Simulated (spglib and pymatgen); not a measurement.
GdCuSi in P-6m2

Space group P-6m2 (No. 187); a = b = 4.085 Å, c = 4.033 Å, α = β = 90.00°, γ = 120.00°

```csv
atom,site,symmetry,x,y,z
Gd,1e,-6m2,0.6667,0.3333,0.0000
Si,1d,-6m2,0.3333,0.6667,0.5000
Cu,1b,-6m2,0.0000,0.0000,0.5000
```

Task: How many optical modes are there at Γ, of which symmetry, and which show in IR and Raman spectra?

Result: Point group -6m2, 3 atoms in the primitive cell, 9 modes. Γ = 3E' + 3A2''. Acoustic: E' + A2''. IR active: 2E' + 2A2''. Raman active: 2E'. Silent: none. (Labels as in phonopy's character tables, standard setting.)

Structure: Materials Project mp-1224712, relaxed with DFT. Worked out with spglib and pymatgen to 0.01 Å.
